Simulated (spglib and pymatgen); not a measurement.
Space group I4/mmm (No. 139); a = 3.3867 Å, b = 3.3867 Å, c = 13.2469 Å, α = 90.00°, β = 90.00°, γ = 90.00°

```json
[
 {"atom": "Bi", "site": "4e", "symmetry": "4mm", "x": "0.0000", "y": "0.0000", "z": "0.3677"},
 {"atom": "Pd", "site": "2a", "symmetry": "4/mmm", "x": "0.0000", "y": "0.0000", "z": "0.0000"}
]
```

The cell is strained by +3 % along [110]; perpendicular directions and fractional coordinates are kept.

Task: What space group results, and how do the sites split?

Result: Orthorhombic, point group mmm (order 8, from 16), Pearson symbol oF12. Sites in one of the equivalent settings:

Space group Fmmm (No. 69); a = 4.7895 Å, b = 4.9332 Å, c = 13.2469 Å, α = β = γ = 90.00°

| atom | site | symmetry | x | y | z |
|---|---|---|---|---|---|
| Bi | 8i | mm2 | 0.0000 | 0.0000 | 0.3677 |
| Pd | 4a | mmm | 0.0000 | 0.0000 | 0.0000 |

Structure: Materials Project mp-570197, relaxed with DFT. Worked out with spglib and pymatgen to 0.01 Å.
